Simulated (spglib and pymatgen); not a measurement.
CoH6(NCl)2: one structure

```yaml
crystal:
  lattice:
    - [-3.77134, 4.01330, 4.00460]
    - [3.77134, -4.01330, 4.00460]
    - [3.77134, 4.01330, -4.00460]
  atoms:
    - { symbol: Co, position: [0.49328, 0.24328, 0.25000] }
    - { symbol: Co, position: [0.50672, 0.75672, 0.75000] }
    - { symbol: H, position: [0.28381, 0.34913, 0.93468] }
    - { symbol: H, position: [0.71619, 0.65087, 0.06532] }
    - { symbol: H, position: [0.91445, 0.34913, 0.56532] }
    - { symbol: H, position: [0.08555, 0.65087, 0.43468] }
    - { symbol: H, position: [0.11507, 0.27881, 0.05310] }
    - { symbol: H, position: [0.88493, 0.72119, 0.94690] }
    - { symbol: H, position: [0.72571, 0.06197, 0.44690] }
    - { symbol: H, position: [0.27429, 0.93803, 0.55310] }
    - { symbol: H, position: [0.88493, 0.93803, 0.16374] }
    - { symbol: H, position: [0.11507, 0.06197, 0.83626] }
    - { symbol: H, position: [0.27429, 0.72119, 0.33626] }
    - { symbol: H, position: [0.72571, 0.27881, 0.66374] }
    - { symbol: N, position: [0.22392, 0.23400, 0.98992] }
    - { symbol: N, position: [0.77608, 0.76600, 0.01008] }
    - { symbol: N, position: [0.74408, 0.23400, 0.51008] }
    - { symbol: N, position: [0.25592, 0.76600, 0.48992] }
    - { symbol: Cl, position: [0.28978, 0.78211, 0.99233] }
    - { symbol: Cl, position: [0.71022, 0.21789, 0.00767] }
    - { symbol: Cl, position: [0.28978, 0.29745, 0.50767] }
    - { symbol: Cl, position: [0.71022, 0.70255, 0.49233] }
```

Q: Compute the reciprocal basis b1, b2, b3 (a_i·b_j = 2π δ_ij).

A: rows in 1/Å:
```
0.0000  0.7828  0.7845
0.8330  0.0000  0.7845
0.8330  0.7828  0.0000
```

Zone volume 1.023 Å⁻³.

Q: How many irreducible k-points remain of a Γ-centred 8×8×8 mesh, with time reversal?

A: 95 of 512.

Coordinates from mp-643913 of the Materials Project (computed, not measured). Worked out with spglib and pymatgen to 0.01 Å.
